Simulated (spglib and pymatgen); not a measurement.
Space group I4/mmm (No. 139); a = b = 4.9654 Å, c = 23.3130 Å, α = β = γ = 90.00°

```json
[
 {"atom": "K", "site": "4e", "symmetry": "4mm", "x": "0.0000", "y": "0.0000", "z": "0.1988"},
 {"atom": "Mg", "site": "8g", "symmetry": "2mm.", "x": "0.0000", "y": "0.5000", "z": "0.0801"},
 {"atom": "Mg", "site": "2b", "symmetry": "4/mmm", "x": "0.0000", "y": "0.0000", "z": "0.5000"},
 {"atom": "Sn", "site": "2a", "symmetry": "4/mmm", "x": "0.0000", "y": "0.0000", "z": "0.0000"},
 {"atom": "Sn", "site": "4e", "symmetry": "4mm", "x": "0.0000", "y": "0.0000", "z": "0.3590"}
]
```

All Sn atoms are moved by 0.15 Å along [100], the rest is kept.

Task: Give the symmetry of the changed crystal and its independent sites.

Result: Orthorhombic, point group mm2 (order 4, from 16), Pearson symbol oI20. Sites in one of the equivalent settings:

Space group Imm2 (No. 44); a = c = 4.965 Å, b = 23.313 Å, α = β = γ = 90.00°

```
atom  site  symmetry       x       y       z
----  ----  --------  ------  ------  ------
K       4d       m..  0.0000  0.1988  0.0000
Mg      4d       m..  0.5000  0.0801  0.0000
Mg      4d       m..  0.0000  0.0801  0.5000
Mg      2b       mm2  0.0000  0.5000  0.0000
Sn      2a       mm2  0.0000  0.0000  0.9698
Sn      4d       m..  0.5000  0.1410  0.4698
```

The structure is the DFT-relaxed one (GGA, GGA+U or r2SCAN) of Materials Project entry mp-1087476. Worked out with spglib and pymatgen to 0.01 Å.
